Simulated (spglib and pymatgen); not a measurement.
**Na₃Ca₃AlSb₄ structure problem**

Given:

```yaml
crystal:
  lattice:
    - [10.11289, 0.00000, 0.00000]
    - [-5.05645, 8.75802, 0.00000]
    - [0.00000, 0.00000, 7.60009]
  atoms:
    - { symbol: Na, position: [0.14487, 0.28974, 0.04894] }
    - { symbol: Na, position: [0.85513, 0.14487, 0.54894] }
    - { symbol: Na, position: [0.71026, 0.85513, 0.04894] }
    - { symbol: Na, position: [0.85513, 0.71026, 0.54894] }
    - { symbol: Na, position: [0.14487, 0.85513, 0.04894] }
    - { symbol: Na, position: [0.28974, 0.14487, 0.54894] }
    - { symbol: Ca, position: [0.52067, 0.04135, 0.23039] }
    - { symbol: Ca, position: [0.47933, 0.52067, 0.73039] }
    - { symbol: Ca, position: [0.95865, 0.47933, 0.23039] }
    - { symbol: Ca, position: [0.47933, 0.95865, 0.73039] }
    - { symbol: Ca, position: [0.52067, 0.47933, 0.23039] }
    - { symbol: Ca, position: [0.04135, 0.52067, 0.73039] }
    - { symbol: Al, position: [0.33333, 0.66667, 0.35938] }
    - { symbol: Al, position: [0.66667, 0.33333, 0.85938] }
    - { symbol: Sb, position: [0.18766, 0.37533, 0.46367] }
    - { symbol: Sb, position: [0.81234, 0.18766, 0.96367] }
    - { symbol: Sb, position: [0.62467, 0.81234, 0.46367] }
    - { symbol: Sb, position: [0.81234, 0.62467, 0.96367] }
    - { symbol: Sb, position: [0.18766, 0.81234, 0.46367] }
    - { symbol: Sb, position: [0.37533, 0.18766, 0.96367] }
    - { symbol: Sb, position: [0.33333, 0.66667, 0.99699] }
    - { symbol: Sb, position: [0.66667, 0.33333, 0.49699] }
```

Task: Find the space group, the conventional cell and the occupied Wyckoff positions.

Result: Hexagonal, point group 6mm, Pearson symbol hP22; the primitive cell holds 22 atoms. Sites, in one of the equivalent choices of origin:

Space group P6₃mc (No. 186); a = 10.113 Å, b = 10.113 Å, c = 7.600 Å, α = 90.00°, β = 90.00°, γ = 120.00°

```
atom  site  symmetry       x       y       z
----  ----  --------  ------  ------  ------
Na      6c       .m.  0.1449  0.2897  0.0489
Ca      6c       .m.  0.5207  0.0413  0.2304
Al      2b       3m.  0.3333  0.6667  0.3594
Sb      6c       .m.  0.1877  0.3753  0.4637
Sb      2b       3m.  0.6667  0.3333  0.4970
```

Coordinates from mp-1190339 of the Materials Project (computed, not measured). Analysis: spglib and pymatgen, 0.01 Å.
